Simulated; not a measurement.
# Bands, cutoff and cost in G0W0 for SnH2C (chair-type functionalised monolayer)

Wanted: a G0W0 gap for SnH2C (chair-type functionalised monolayer) that is converged in bands and cutoff, or an estimate of the limit.

Main program and level: unnamed code; G0W0 on PBE, plane waves, PAW; PAW set soft_1.

### 1. Set-up

The cell holds 4 atoms: 1 C, 1 Sn and 2 H. Cell: a = 3.605 Å, b = 3.605 Å, c = 30.200 Å, α = 90.0°, β = 90.0°, γ = 120.0°. Vacuum lies along c.

The structure was relaxed with PBE. The runs that relaxed it are not among those shown. The Coulomb interaction is cut off across the vacuum.

### 2. 108 empty bands, screening to 27 eV

G0W0 replaces the xc potential by the self-energy, built once from these orbitals. Only a window of levels is corrected, while the sums run over the empty bands that the input names. This step takes PAW set soft_1 files.

input.yaml reads:

```yaml
crystal:
  lattice:
    - [3.6052135561, 0.0, 0.0]
    - [-1.8026067781, 3.1222065257, 0.0]
    - [0.0, 0.0, 30.2]
  atoms:
    - { symbol: C, position: [0.3333333333, 0.6666666667, 0.5214790811] }
    - { symbol: Sn, position: [0.6666666667, 0.3333333333, 0.4994250545] }
    - { symbol: H, position: [0.3333333333, 0.6666666667, 0.5579564169] }
    - { symbol: H, position: [0.6666666667, 0.3333333333, 0.4420435831] }
  periodic: [true, true, false]
kpoints:
  mp_grid: { grid: [6, 6, 1] }
hamiltonian:
  xc: pbe
  pseudopotentials: { kind: paw, paw: { folder: soft_1 } }
scf:
  occupations: { method: fixed }
gw:
  n_empty_bands: 108
  ecut_chi: 27.0
  qp_bands: [v2, c2]
  qp_kpoints: band_edges
  screening: { model: contour_deformation }
```

The run is started by

```sh
dft run input.yaml --threads 4 --pin off --max-ram 17510MiB --backend cpu --events-out ev --progress --plain --runs-dir out
```

Numbers of over 12 decimals in the logs are rounded to 6 here.

The program printed:

```text
Engine: dft, aarch64-unknown-linux-gnu
Pseudopotentials: kind: paw
Pseudopotential: C, paw, valence charge 4, recommended cutoff 420 eV (normal), soft_1/C.paw
Pseudopotential: Sn, paw, valence charge 14, recommended cutoff 420 eV (normal), soft_1/Sn.paw
Pseudopotential: H, paw, valence charge 1, recommended cutoff 420 eV (normal), soft_1/H.paw
Functional definition: PBE
  parameter kappa = 0.804
  parameter beta = 0.066725
  exchange = pbe_x(kappa = kappa, mu = beta*pi^2/3)
  correlation = pbe_c(beta = beta)
Crystal: 4 atoms, lattice volume = 339.938 Å³
Basis set: ecut = 420 eV, 6557 PW (Γ)
Bands: 14, of which v1, the nominal top of the filled ones, is band 10 counted from 1 (9 counted from 0)
Symmetry: 6 space group operations
Space group: P3m1 (ITA 156), of the structure as read, at distance tolerance 7.0e-5 Å
k-points: 7 of 36 (time reversal used)
Non-local potential: C, projectors of the file, l = 0: 2, l = 1: 2, l = 2: 1
Non-local potential: Sn, projectors of the file, l = 0: 2, l = 1: 2, l = 2: 2, l = 3: 1
Non-local potential: H, projectors of the file, l = 0: 2, l = 1: 1
PAW form: soft (Blöchl's): semilocal exchange-correlation on the pseudo side does not see the compensation charge
PAW one-centre angular grid: C, 110 points (default); XC on 64 Gauss nodes
PAW one-centre angular grid: Sn, 590 points (default); XC on 64 Gauss nodes
PAW one-centre angular grid: H, 110 points (default); XC on 64 Gauss nodes
Initial density: superposition of atomic densities (neutral atoms: chi_scale 0, normalization atom)
Initial wavefunctions: pseudopotential atomic-orbital guess
Functional: x = pbe(κ = 0.804, μ = 0.219515), c = pbe(β = 0.066725)
SCF iter   1: F=—  HF=-6308.274673 eV  |F-HF|=—  |Δ(HF+E_count)|=         —  Δρ=4.23e-2  dr2=9.15e0  ethr=3.10e-3  ⟨swp⟩=6.7  Hψ=600  notcnv=0  defer=11
preconditioner: auto → none  [insulator: Δε(μ)=3.742 eV  Ē_g=18.172 eV  n_scr=16 (ndim 8)  ℏωp=9.0 eV  f_vac=0.783  ε∞_Penn≈1.2]
SCF iter   2: F=—  HF=-6306.412384 eV  |F-HF|=—  |Δ(HF+E_count)|=    1.86e0  Δρ=2.60e-2  dr2=3.34e0  ethr=3.10e-3  ⟨swp⟩=5.9  Hψ=366  notcnv=0  defer=14
SCF iter   3: F=—  HF=-6305.737955 eV  |F-HF|=—  |Δ(HF+E_count)|=   6.74e-1  Δρ=8.40e-3  dr2=4.98e-1  ethr=3.10e-3  ⟨swp⟩=5.0  Hψ=329  notcnv=0  defer=13
SCF iter   4: F=—  HF=-6305.639189 eV  |F-HF|=—  |Δ(HF+E_count)|=   9.88e-2  Δρ=4.36e-3  dr2=6.49e-2  ethr=2.49e-3  ⟨swp⟩=3.4  Hψ=217  notcnv=0  defer=13
SCF iter   5: F=—  HF=-6305.628438 eV  |F-HF|=—  |Δ(HF+E_count)|=   1.08e-2  Δρ=1.26e-3  dr2=5.00e-3  ethr=3.25e-4  ⟨swp⟩=3.6  Hψ=180  notcnv=0  defer=14
SCF iter   6: F=—  HF=-6305.628002 eV  |F-HF|=—  |Δ(HF+E_count)|=   4.36e-4  Δρ=3.06e-4  dr2=1.74e-4  ethr=2.50e-5  ⟨swp⟩=4.1  Hψ=204  notcnv=0  defer=14
SCF iter   7: F=—  HF=-6305.628086 eV  |F-HF|=—  |Δ(HF+E_count)|=   8.33e-5  Δρ=7.77e-5  dr2=8.74e-6  ethr=8.72e-7  ⟨swp⟩=2.9  Hψ=208  notcnv=0  defer=14
SCF iter   8: F=—  HF=-6305.628095 eV  |F-HF|=—  |Δ(HF+E_count)|=   9.67e-6  Δρ=8.97e-6  dr2=2.68e-7  ethr=4.37e-8  ⟨swp⟩=2.6  Hψ=182  notcnv=0  defer=14
SCF iter   9: F=-6305.628096 eV  HF=-6305.628096 eV  |F-HF|=7.75e-9  |Δ(HF+E_count)|=   2.30e-7  Δρ=1.58e-6  dr2=1.41e-8  ethr=5.00e-10  ⟨swp⟩=13.7  Hψ=665  notcnv=0
SCF 1 converged in 9 iterations: F = -6305.628096 eV  dr2 = 1.41e-8
  greatest PAW one-centre occupation: 0.991 electrons in one spin orbital (limit 2), on the Sn atom at site 1 (counted from 0), in its partial waves of l = 2
NSCF: frozen V_eff on 7 k-points
G₀W₀ screening: q 1/7
[... further progress lines ...]
SCF converged after 9 iterations
Free energy (F): -6305.628096 eV
Harris-Foulkes:  -6305.628096 eV  (|F-HF|=7.75e-9)
Internal energy: -6305.628096 eV  (E = F + TS)
E sigma→0 (E₀):  -6305.628096 eV
Fermi energy:    -4.908566 eV
--- Per-component energies (eV) ---
  E_band       = -352.202703
  E_kinetic    = 280.331643
  E_local      = -22663.654639  (includes V_loc(G=0)·N_el)
  E_nonlocal   = 169.676110
  E_hartree    = 11178.120564
  E_xc         = -189.168588
  E_vxc        = -159.283708  (∫ρ·V_xc dr)
  E_paw        = -4472.473594  (= ΣΔE_a)
  E_vpaw       = -335.515220  (= ΣTr[D̂ρ^β])
  E_aug_tail   = -0.001720  (compensation charges beyond the density's cutoff)
  E_ewald      = 9391.542128
  E_smearing   = -0.000000  (= −TS)
  E_closure    = 0.000000  (closes the sum)
  Σ components = -6305.628096   (vs F -6305.628096, Δ=0.00e0)
--- Band table (eV; the first three rows and the last of 7) ---
  k-point 0: bands = [... 6 lower, -11.6384, -7.2255, -4.9086, -4.9086, -2.7495, -1.0758 (-1.0775°), -0.3093, -0.0972]
  k-point 1: bands = [... 6 lower, -11.4989, -7.2447, -6.5980, -5.3748, -1.6449 (-1.6449°), -0.6228 (-0.6243°), 0.0511, 0.1824]
  k-point 2: bands = [... 6 lower, -11.4217, -8.6962, -7.1566, -6.1306, -1.4751, 0.0189 (0.0189°), 0.3727, 1.2736]
  k-point 6: bands = [... 6 lower, -11.6433, -8.8272, -8.5146, -7.1683, -0.0971, 0.8183, 1.0334, 1.7839]
  ° read free of the cell's end (the report's vacuum.weakly_bound_levels)
--- G₀W₀: contour deformation, 6 samples at zero and on the imaginary axis and 2 off it, 36 q-points, 108 empty bands' worth ---
  eigenvalues of the whole cell's RPA ε∞ on this k-mesh (on a slab, of 1 + 4πα/V) = 1.1139, 1.9729, 1.9729; static W/v taken at q = 0 is 0.671781
  bands read: the sum over 118 bands ends inside a degenerate multiplet in 1 slot, whose members it reads at an even weight; the widest, k=0: bands 118 to 119 (counted from 1) at 1/2 each
  gw.qp_kpoints: band_edges: 4 of 7 stored k-points solved, in 1 pass; an edge of the gap read off the rows below is read off those points alone
    valence top: of the k-points left out ik 4 came nearest to being solved in a further pass, in band 10 (counted from 1, as in the quasiparticle table): it holds the edge there only if its correction is more favourable than any solved in that band by at least 1.518 eV; those differ by 0.243 eV
    conduction bottom: of the k-points left out ik 4 came nearest to being solved in a further pass, in band 12 (counted from 1, as in the quasiparticle table): it holds the edge there only if its correction is more favourable than any solved in that band by at least 2.079 eV; those differ by 0.763 eV
    ik  band        ε_KS         Σx   Σc(E_QP)       V_xc       Z   E_QP_lin       E_QP  E_QP is
     0     9     -4.9086   -17.8276     2.0513   -15.7502  0.7635    -4.9347    -4.9347  root
     0    10     -4.9086   -17.8276     2.0513   -15.7502  0.7635    -4.9347    -4.9347  root
     0    11     -2.7495    -8.2845    -2.6928   -12.1055  0.7976    -1.5769    -1.6213  root
     0    12     -1.0758    -2.0454    -1.3993    -3.9577  0.8746    -0.5572    -0.5629  root
     1     9     -6.5980   -17.0817     2.3382   -14.3683  0.7510    -6.9776    -6.9731  root
     1    10     -5.3748   -17.6206     2.1727   -15.3368  0.7603    -5.4862    -5.4858  root
     1    11     -1.6449    -6.5099    -2.5871   -10.1909  0.8030    -0.5078    -0.5510  root
     1    12     -0.6228    -3.6250    -1.7616    -6.1992  0.8511     0.2086     0.1897  root
     2     9     -7.1566   -16.6340     2.7543   -12.9402  0.7576    -8.1307    -8.0961  root
     2    10     -6.1306   -17.3989     2.4110   -14.7598  0.7538    -6.3601    -6.3586  root
     2    11     -1.4751    -7.1851    -2.9713   -11.2756  0.7943    -0.3090    -0.3559  root
     2    12      0.0189    -4.9850    -2.7362    -8.9012  0.8062     1.2533     1.1988  root
     3     9     -7.2339   -16.5062     2.7253   -12.8333  0.7564    -8.2166    -8.1814  root
     3    10     -6.4525   -17.3185     2.5169   -14.5321  0.7510    -6.7242    -6.7220  root
     3    11     -1.6272    -7.6751    -3.0043   -11.7979  0.7906    -0.4617    -0.5087  root
     3    12     -0.1100    -5.8594    -3.0452   -10.1807  0.7944     1.2352     1.1661  root
```

Wall time 22 s (4 threads of Arm Neoverse V1, shared host); peak memory 1 GiB.

Numbers from this step:

```yaml
bands_summed: 118
plane_waves_in_the_screening_matrix: 127
q_points_in_the_mesh: 36
g0w0_gap_on_the_mesh: 3.313 eV
k_of_the_valence_top: 0, 0, 0
k_of_the_conduction_bottom: 0, 0, 0
starting_gap_on_the_mesh: 2.159 eV
z_at_the_valence_top: 0.7635
z_at_the_conduction_bottom: 0.7976
least_direct_g0w0_gap_on_the_computed_points: 3.313 eV
```

The gap on the mesh goes from 2.16 eV to 3.31 eV, a correction of +1.15 eV. Between the two edge states, bare exchange in place of the xc potential would open the gap by 5.90 eV, and correlation takes back 4.74 eV.

### 3. 306 empty bands, screening to 54 eV

Another rung: the empty bands reach about as high as the screening cutoff, so the two stay in balance.

Changes to input.yaml since step 2:

```diff
@@ -19,4 +19,4 @@
 gw:
-  n_empty_bands: 108
-  ecut_chi: 27.0
+  n_empty_bands: 306
+  ecut_chi: 54.0
   qp_bands: [v2, c2]
```

The program printed:

```text
[...]
Crystal: 4 atoms, lattice volume = 339.938 Å³
Basis set: ecut = 420 eV, 6557 PW (Γ)
Bands: 14, of which v1, the nominal top of the filled ones, is band 10 counted from 1 (9 counted from 0)
Symmetry: 6 space group operations
[...]
k-points: 7 of 36 (time reversal used)
[...]
SCF iter   1: F=—  HF=-6308.274673 eV  |F-HF|=—  |Δ(HF+E_count)|=         —  Δρ=4.23e-2  dr2=9.15e0  ethr=3.10e-3  ⟨swp⟩=6.7  Hψ=600  notcnv=0  defer=11
[...]
SCF iter   9: F=-6305.628096 eV  HF=-6305.628096 eV  |F-HF|=7.75e-9  |Δ(HF+E_count)|=   2.30e-7  Δρ=1.58e-6  dr2=1.41e-8  ethr=5.00e-10  ⟨swp⟩=13.7  Hψ=665  notcnv=0
SCF 1 converged in 9 iterations: F = -6305.628096 eV  dr2 = 1.41e-8
[...]
NSCF: frozen V_eff on 7 k-points
G₀W₀ screening: q 1/7
[... further progress lines ...]
SCF converged after 9 iterations
Free energy (F): -6305.628096 eV
[...]
Internal energy: -6305.628096 eV  (E = F + TS)
E sigma→0 (E₀):  -6305.628096 eV
Fermi energy:    -4.908566 eV
[...]
--- Band table (eV; the first three rows and the last of 7) ---
  k-point 0: bands = [... 6 lower, -11.6384, -7.2255, -4.9086, -4.9086, -2.7495, -1.0758 (-1.0775°), -0.3093, -0.0972]
  k-point 1: bands = [... 6 lower, -11.4989, -7.2447, -6.5980, -5.3748, -1.6449 (-1.6449°), -0.6228 (-0.6243°), 0.0511, 0.1824]
  k-point 2: bands = [... 6 lower, -11.4217, -8.6962, -7.1566, -6.1306, -1.4751, 0.0189 (0.0189°), 0.3727, 1.2736]
  k-point 6: bands = [... 6 lower, -11.6433, -8.8272, -8.5146, -7.1683, -0.0971, 0.8183, 1.0334, 1.7839]
  ° read free of the cell's end (the report's vacuum.weakly_bound_levels)
[...]
0     9     -4.9086   -17.8276     1.6709   -15.7502  0.7558    -5.3195    -5.3151  root
     0    10     -4.9086   -17.8276     1.6709   -15.7502  0.7558    -5.3195    -5.3151  root
     0    11     -2.7495    -8.2845    -2.8671   -12.1055  0.7917    -1.7679    -1.7956  root
     0    12     -1.0758    -2.0454    -1.4831    -3.9577  0.8738    -0.6423    -0.6468  root
     1     9     -6.5980   -17.0817     2.0401   -14.3683  0.7460    -7.2872    -7.2712  root
     1    10     -5.3748   -17.6206     1.8018   -15.3368  0.7536    -5.8632    -5.8567  root
     1    11     -1.6449    -6.5099    -2.7715   -10.1909  0.7987    -0.7092    -0.7354  root
     1    12     -0.6228    -3.6250    -1.9143    -6.1992  0.8485     0.0481     0.0370  root
[...]
3     9     -7.2339   -16.5062     2.5209   -12.8333  0.7468    -8.4408    -8.3858  root
     3    10     -6.4525   -17.3185     2.1622   -14.5321  0.7460    -7.0891    -7.0766  root
     3    11     -1.6272    -7.6751    -3.2139   -11.7979  0.7870    -0.6913    -0.7183  root
     3    12     -0.1100    -5.8594    -3.2791   -10.1807  0.7915     0.9716     0.9322  root
```

The job ended after 99 s (4 threads; peak memory 2.7 GiB; 6.4 min of CPU time).

This step gave:

```
bands summed                                 : 316
plane waves in the screening matrix          : 301
q-points in the mesh                         : 36
G0W0 gap on the mesh                         : 3.520 eV
k of the valence top                         : 0, 0, 0
k of the conduction bottom                   : 0, 0, 0
starting gap on the mesh                     : 2.159 eV
Z at the valence top                         : 0.7558
Z at the conduction bottom                   : 0.7917
least direct G0W0 gap on the computed points : 3.520 eV
```

Against the run with 6×6×1 mesh, 108 empty bands, screening to 27 eV, PAW set soft_1 files, the gap moves by +0.21 eV.

### 4. 659 empty bands, screening to 90 eV

Changes to input.yaml since step 3:

```diff
@@ -18,5 +18,6 @@
   occupations: { method: fixed }
+  convergence: { dr2_threshold: 1.0e-10 }
 gw:
-  n_empty_bands: 306
-  ecut_chi: 54.0
+  n_empty_bands: 659
+  ecut_chi: 90.0
   qp_bands: [v2, c2]
```

The program printed:

```text
[...]
Crystal: 4 atoms, lattice volume = 339.938 Å³
Basis set: ecut = 420 eV, 6557 PW (Γ)
Bands: 14, of which v1, the nominal top of the filled ones, is band 10 counted from 1 (9 counted from 0)
Symmetry: 6 space group operations
[...]
k-points: 7 of 36 (time reversal used)
[...]
1    12     -0.6229    -3.6252    -2.0215    -6.1994  0.8483    -0.0630    -0.0701  root
[...]
3     9     -7.2339   -16.5062     2.3119   -12.8333  0.7444    -8.6790    -8.5948  root
     3    10     -6.4526   -17.3186     1.8924   -14.5321  0.7429    -7.3743    -7.3466  root
     3    11     -1.6272    -7.6752    -3.3641   -11.7980  0.7861    -0.8513    -0.8685  root
     3    12     -0.1101    -5.8593    -3.4304   -10.1806  0.7908     0.8072     0.7808  root
[key lines of the parts left out:]
SCF converged after 12 iterations
Free energy (F): -6305.628096 eV
Fermi energy:    -4.908691 eV
```

Elapsed: 8.1 min, on 4 threads; peak memory 7.6 GiB; 32 min of CPU time.

Numbers from this step:

```
bands summed                                 : 669
plane waves in the screening matrix          : 665
G0W0 gap on the mesh                         : 3.673 eV
k of the valence top                         : 0, 0, 0
k of the conduction bottom                   : 0, 0, 0
starting gap on the mesh                     : 2.159 eV
least direct G0W0 gap on the computed points : 3.673 eV
```

Against the run with 6×6×1 mesh, 306 empty bands, screening to 54 eV, PAW set soft_1 files, the gap moves by +0.15 eV.

[end of part 1 of 2]

[Paths, hosts, dates, memory and timing lines, banners, echoed tables and standing remarks are left out of the program output.]

[Logs are printed without paths, hosts, clocks, repeated set-up lines and the standing remarks that a program may print on its own settings, such as how far it seeks lower states.]

[Runs of the session that timed out or met a known fault of the program may be left out.]

[Cells called generated may have been cut or substituted from an entry of the Crystallography Open Database or the Materials Project.]

[Hosts, paths, dates, database ids (printed as entryN), source tags and the programs' standing remarks are cut or masked in the printed files.]
